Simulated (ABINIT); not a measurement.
ABINIT 10.0.3, DFT, PBE, plane waves, JTH v2.0 PBE PAW: BPt2, atoms displaced (from the phase in space group 194, mp-1077788) (B2Pt4), 6 atoms. Basis and mesh were picked for this test and aren't claimed converged.

| Item | Result |
|---|---|
| cell | 2.93, 2.93, 10.36 Å; 90, 90, 120° |
| distance to the nearest atom | 2.12 to 2.21 Å |
| task | scf |
| ecut | 15 Ha |
| pawecutdg | 30 Ha |
| nband | 32 |
| k mesh (ngkpt) | 6×6×2 |
| shiftk | 0×0×0 |
| nstep | 100 |
| tolvrs | 1e-09 |
| occopt | 7 |
| tsmear | 0.002 Ha |
| prtwf | 0 |
| prtden | 0 |
| paral_kgb | 1 |
| ranks over k-points and spins (np_spkpt) | 2 |
| ranks over bands (npband) | 1 |
| ranks over FFT planes (npfft) | 1 |
| bands a rank in one block (bandpp) | 32 |
| wfoptalg | 114 |
| nline | 4 (default) |
| kptopt | 1 (default) |
| k-points after symmetry | 40 |
| bands | 32 |
| symmetry operations | 1 |

Settings of this run: diemac = 12, iscf = 12, dielng = 1.07748, iprcel = 0; 2 ranks.

| iteration | deltaE (Ha) | residm | nres2 |
|---|---|---|---|
| 1 | -1.140E+02 | 2.902E-04 | 2.608E+01 |
| 2 | 3.375E-02 | 2.355E-05 | 1.396E+01 |
| 3 | -1.037E-02 | 4.699E-06 | 1.978E+01 |
| 4 | -1.925E-01 | 2.754E-04 | 5.203E+01 |
| 5 | -9.621E-01 | 3.328E-04 | 1.968E+02 |
| 6 | -3.579E+00 | 3.831E-03 | 6.148E+02 |
| 7 | -9.267E+00 | 1.523E-02 | 1.505E+03 |
| 8 | -1.086E+01 | 1.313E-02 | 1.556E+03 |
| 9 | 3.561E+00 | 1.715E-02 | 1.668E+03 |
| 10 | -1.099E+00 | 1.628E-02 | 1.489E+03 |
| 11 | 1.009E+00 | 1.945E-02 | 1.312E+03 |
| 12 | 2.952E-01 | 1.738E-02 | 1.285E+03 |
| 13 | -2.136E-01 | 1.500E-02 | 1.314E+03 |
| 14 | -1.486E-01 | 1.649E-02 | 1.338E+03 |
| … | … | … | … |
| 51 | -1.492E-01 | 1.805E-02 | 1.309E+03 |
| 52 | 1.400E-01 | 1.511E-02 | 1.310E+03 |
| 53 | -1.747E-01 | 1.609E-02 | 1.310E+03 |
| 54 | 1.896E-01 | 1.502E-02 | 1.308E+03 |
| 55 | -1.888E-01 | 1.552E-02 | 1.310E+03 |
| 56 | 1.912E-01 | 1.494E-02 | 1.312E+03 |
| 57 | -1.796E-01 | 1.432E-02 | 1.311E+03 |
| 58 | 1.302E-01 | 1.611E-02 | 1.310E+03 |
| … | … | … | … |
| 93 | -1.197E-01 | 1.616E-02 | 1.310E+03 |
| 94 | 1.302E-01 | 1.670E-02 | 1.310E+03 |
| 95 | -1.538E-01 | 1.607E-02 | 1.310E+03 |
| 96 | 1.554E-01 | 1.520E-02 | 1.310E+03 |
| 97 | -1.366E-01 | 1.628E-02 | 1.310E+03 |
| 98 | 1.385E-01 | 1.467E-02 | 1.310E+03 |
| 99 | -1.526E-01 | 1.749E-02 | 1.310E+03 |
| 100 | 1.828E-01 | 1.622E-02 | 1.310E+03 |

It was not converged within nstep = 100 iterations.

Task: What should be changed so that self-consistency is reached?

Result: One answer among several that fit: iscf = 7, npulayit = 7 (default) (33 SCF iterations), all else kept. With more settings changed, the fewest of all runs of this system: diemac = 1e+06, iscf = 17 (default), npulayit = 7 (default), diemix = 0.7 (default) (14). Counts are of single runs.
